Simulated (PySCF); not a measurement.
Gas-phase reaction: 2 AlCl₂F + Cl₂ → 2 AlCl₃ + 2 F

Energies from PySCF, thermal terms from the rigid-rotor harmonic-oscillator model, ideal gas at 1 bar. The comparison is the NASA 1993 polynomial table, which mixes measured and estimated data. † marks an energy on the PBE0/def2-TZVP geometry and frequencies; other levels use their own. Open shells (unrestricted): F (multiplicity 2); the rest are closed-shell singlets. Spin-orbit splitting is ignored; it lowers the true energy and changes the entropy of F. The table's entry may be an old estimate for AlCl₂F, AlCl₃ (not checked at source).

ωB97M-V/def2-TZVP† gives ΔH°(298 K) = 555.9 kJ.

What does PBE0/def2-TZVP give, and where does the table lie?

PBE0/def2-TZVP: 539.9 kJ. Table: 571.2 kJ.
